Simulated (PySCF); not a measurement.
Gas-phase reaction: N₂H₂ + 2 SiH₄ → 2 H₃SiNH₂

Energies from PySCF, thermal terms from the rigid-rotor harmonic-oscillator model, ideal gas at 1 bar. † marks an energy on the PBE0/def2-TZVP geometry and frequencies; other levels use their own. MP2 and CCSD(T) freeze the core. 6-31G* has spherical d functions here. All species are closed-shell singlets. H₃SiNH₂: computed as isolated molecules; such fragments, hydroxides, amides, oligomers or adducts are transient or little studied in the gas. MP2 isn't extrapolated to the basis-set limit; its ΔH°(298 K) is -321.9 kJ in def2-SVP and -374.3 kJ in def2-TZVPP. CCSD(T) isn't extrapolated to the basis-set limit; its ΔH°(298 K) is -288.4 kJ in def2-SVP and -342.4 kJ in def2-TZVPP. The harmonic model lacks anharmonicity and excited electronic states, which grow with temperature; levels with a mode under 35 cm⁻¹ are left out. Internal rotation in H₃SiNH₂ is treated as a harmonic vibration of one conformer, which makes the entropy rough.

ΔH° and ΔS° at 298 K: BLYP/def2-TZVP† -305 kJ, -99 J/K; CCSD(T)/def2-SVP† -288 kJ, -99 J/K; HF/6-31G* -302 kJ, -100 J/K; MP2/def2-SVP† -322 kJ, -99 J/K; MP2/def2-TZVPP† -374 kJ, -99 J/K.

Task: With the heat capacities included, give log10 K (1 bar) at 800, 1000, 1400, 2000, 2500 K from BLYP/def2-TZVP†, CCSD(T)/def2-SVP†, HF/6-31G*, MP2/def2-SVP†, MP2/def2-TZVPP†.

Result: 
```json
[
 {"T (K)": "800", "BLYP/def2-TZVP†": "15.0", "CCSD(T)/def2-SVP†": "13.9", "HF/6-31G*": "14.8", "MP2/def2-SVP†": "16.1", "MP2/def2-TZVPP†": "19.6"},
 {"T (K)": "1000", "BLYP/def2-TZVP†": "11.2", "CCSD(T)/def2-SVP†": "10.3", "HF/6-31G*": "11.0", "MP2/def2-SVP†": "12.0", "MP2/def2-TZVPP†": "14.8"},
 {"T (K)": "1400", "BLYP/def2-TZVP†": "6.8", "CCSD(T)/def2-SVP†": "6.2", "HF/6-31G*": "6.7", "MP2/def2-SVP†": "7.4", "MP2/def2-TZVPP†": "9.4"},
 {"T (K)": "2000", "BLYP/def2-TZVP†": "3.6", "CCSD(T)/def2-SVP†": "3.2", "HF/6-31G*": "3.5", "MP2/def2-SVP†": "4.0", "MP2/def2-TZVPP†": "5.4"},
 {"T (K)": "2500", "BLYP/def2-TZVP†": "2.1", "CCSD(T)/def2-SVP†": "1.8", "HF/6-31G*": "2.1", "MP2/def2-SVP†": "2.5", "MP2/def2-TZVPP†": "3.6"}
]
```
